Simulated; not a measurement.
Time series of an NVE run of Ta (bcc), cell Ta54, with the crystal as the starting point [in the run: it stayed crystalline; density 16.32 g/cm³, volume +2 % from the start crystal's]. Computed with PBE (plane waves, PAW). Free energies are counted from the first row's. On the run's last frame a denser k-mesh moved the forces by 0.072 eV/Å rms, the static pressure by -0.09 GPa and the free energy by 12 meV/atom, which is about how far such values are converged.

```csv
t (fs),F − F0 (eV),E_kin (eV),P (GPa)
0.0,0.000,2.006,-0.01
252.0,0.071,1.935,-0.05
504.0,0.060,1.946,0.01
756.0,0.084,1.922,-0.02
1008.0,0.070,1.936,-0.04
1260.0,-0.039,2.045,0.00
1512.0,0.157,1.849,-0.02
1764.0,0.026,1.979,0.03
2016.0,0.053,1.953,0.01
2268.0,0.044,1.961,0.06
2520.0,-0.113,2.118,-0.01
2772.0,-0.007,2.013,0.00
3024.0,-0.047,2.052,-0.04
3276.0,-0.031,2.037,0.03
3528.0,0.298,1.708,0.07
3780.0,0.202,1.803,0.01
4032.0,0.124,1.882,0.00
4284.0,0.137,1.868,-0.01
4536.0,-0.070,2.075,0.00
4788.0,0.106,1.898,0.00
5040.0,0.062,1.943,0.01
5292.0,0.061,1.944,-0.07
5544.0,-0.001,2.005,-0.07
5796.0,-0.137,2.141,-0.08
6048.0,-0.295,2.299,-0.10
6300.0,-0.026,2.030,0.01
6552.0,-0.119,2.124,-0.07
6804.0,0.061,1.943,-0.02
7056.0,0.215,1.790,0.04
7308.0,-0.001,2.006,-0.01
```

### Question
Estimate the mean temperature and pressure of the run and judge its energy conservation.

### Answer
With 3N − 3 = 159 degrees of freedom, T = 2⟨E_kin⟩/((3N − 3)k_B) = 289 K over all steps; mean pressure -0.01 GPa; F + E_kin drifts by 0.00 meV/atom per ps, negligible against the kinetic energy of 37 meV/atom.
